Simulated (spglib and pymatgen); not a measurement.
Simulated powder pattern, Co Kα, λ = 1.79026 Å (kinematic, ideal powder, no thermal factors, no anomalous dispersion; the 14 strongest lines at most, above 1 %, up to 2θ = 90°):

```
2θ (°)  I/Imax (%)
------  ----------
36.09          100
43.00           48
49.11          3.7
51.96           12
54.70          5.2
57.35           21
59.93           22
69.66           16
71.99           11
74.28          7.8
81.04          2.8
83.26           19
85.47          3.0
87.67          6.4
```

Task: Pick the candidate that matches the pattern.
A) La3ZrSb5, P6₃/mcm (No. 193), a = b = 9.7429 Å, c = 6.3386 Å, α = β = 90.00°, γ = 120.00°
B) La(FeSb3)4, Im-3 (No. 204), a = b = c = 9.1388 Å, α = β = γ = 90.00°
C) Sr(FeSb3)4, Im-3 (No. 204), a = b = c = 9.1785 Å, α = β = γ = 90.00°

Result: B, La(FeSb3)4, Im-3 (No. 204), a = b = c = 9.1388 Å, α = β = γ = 90.00°

Other candidates: Sr(FeSb3)4, DFT-relaxed, Materials Project mp-1188542; La3ZrSb5, DFT-relaxed, Materials Project mp-9435.

Coordinates from mp-30073 of the Materials Project (computed, not measured). By spglib and pymatgen, symprec 0.01 Å.
